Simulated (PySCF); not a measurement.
Gas-phase reaction: 4 AlH₃ + N₂H₂ = 2 AlH₃.NH₃ + 2 AlH

Computed with PySCF (xtb for GFN2) and rigid-rotor harmonic-oscillator thermochemistry at 1 bar. † marks an energy on the PBE0/def2-TZVP geometry and frequencies; other levels use their own. 6-31G* has spherical d functions here. All species are closed-shell singlets. B3LYP is the form with VWN-RPA correlation. Adducts (AlH₃.NH₃) have no counterpoise correction, and HF, PBE, BLYP, B3LYP and PBE0 lack dispersion. AlH₃, AlH₃.NH₃: computed as isolated molecules; such fragments, hydroxides, amides, oligomers or adducts are transient or little studied in the gas.

LDA/def2-TZVP† gives ΔH°(298 K) = -329 kJ.

Problem. What do HF/6-31G*, B3LYP/6-31G*, GFN2-xTB give?

Solution. HF/6-31G*: -234 kJ; B3LYP/6-31G*: -253 kJ; GFN2-xTB: 82 kJ. For scale, ΔH°(298 K) is -329 kJ at this level, -279 kJ at ωB97M-V/def2-TZVP†, and runs from -329 to 82 kJ over the 20 levels computed.
